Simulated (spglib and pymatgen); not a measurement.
V2CrS4: a form to analyse

V2CrS4: monoclinic, a = 12.5218 Å, b = 3.2899 Å, c = 5.8462 Å, α = 90.00°, β = 115.12°, γ = 90.00°.

### Question
Compute d for (0 -1 2) and (2 1 -1) and their interplanar angle.

### Answer
d(0 -1 2) = 2.062 Å, d(2 1 -1) = 2.764 Å, angle between normals 140.5°; both lie in the zone [-1 4 2].

### Question
Compute d for (-1 2 3) and (-2 3 3) and their interplanar angle.

### Answer
d(-1 2 3) = 1.235 Å, d(-2 3 3) = 0.954 Å, angle between normals 13.0°; both lie in the zone [-3 -3 1].

### Question
Compute d for (-2 3 -1) and (213) and their interplanar angle.

### Answer
d(-2 3 -1) = 1.039 Å, d(213) = 1.374 Å, angle between normals 83.2°; both lie in the zone [5 2 -4].

Structure: Materials Project mp-1078077, relaxed with DFT. (spglib and pymatgen; tolerance 0.01 Å.)
